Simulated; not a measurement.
Potential energy curve for Si2, triplet. Each curve is given relative to its own lowest point near equilibrium.

| R / Å | A | B | C |
|---|---|---|---|
| 2.25 | 0.2 | 1.7 | 0.5 |
| 2.34 | 0.0 | 0.0 | 0.0 |
| 2.41 | 5.5 | 4.2 | 5.3 |
| 2.46 | 11.8 | 9.5 | 11.3 |
| 2.59 | 34.0 | 29.3 | 33.4 |
| 2.79 | 76.9 | 69.5 | 77.2 |
| 3.06 | 135.8 | 128.2 | 140.8 |
| 3.40 | 196.4 | 196.4 | 214.6 |
| 3.70 | — | 246.7 | 268.8 |

Energies in kJ/mol.

Question: Which curve belongs to which method? The methods are CASSCF(8,8)/def2-SVP; unrestricted BLYP/def2-SVP; unrestricted PBE/def2-SVP.

Answer: A is CASSCF(8,8); B is UKS-BLYP; C is UKS-PBE.

Dashes: no converged value, or the column stops at the first point that the program doubted or that broke a chosen test of continuity, which isn't proof of a fault.

The scan ran from 1.80 to 9.12 Å; beyond the distances shown full CI changes its symmetry label. The unrestricted determinant behind UKS-BLYP is spin-contaminated at 3.70 Å (<S²> up to 2.1, against 2.00 for a pure triplet). The unrestricted determinant behind UKS-PBE is spin-contaminated at 3.70 Å (<S²> up to 2.2, against 2.00 for a pure triplet).
